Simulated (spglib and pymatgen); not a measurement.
CeSiRu structure problem

CeSiRu: tetragonal, a = 4.2153 Å, b = 4.2153 Å, c = 6.8985 Å, α = 90.00°, β = 90.00°, γ = 90.00°.

**Question.** Give the spacings of the planes (-1 2 2) and (0 3 -1) and the angle between them.

**Answer.** d(-1 2 2) = 1.654 Å, d(0 3 -1) = 1.377 Å, angle between normals 47.7°; both lie in the zone [-8 -1 -3].

**Question.** Give the spacings of the planes (2 -1 3) and (1 3 -2) and the angle between them.

**Answer.** d(2 -1 3) = 1.458 Å, d(1 3 -2) = 1.243 Å, angle between normals 109.3°; both lie in the zone [-1 1 1].

**Question.** Give the spacings of the planes (111) and (0 1 -1) and the angle between them.

**Answer.** d(111) = 2.736 Å, d(0 1 -1) = 3.597 Å, angle between normals 69.7°; both lie in the zone [-2 1 1].

The structure is the DFT-relaxed one (GGA, GGA+U or r2SCAN) of Materials Project entry mp-8653. By spglib and pymatgen, symprec 0.01 Å.
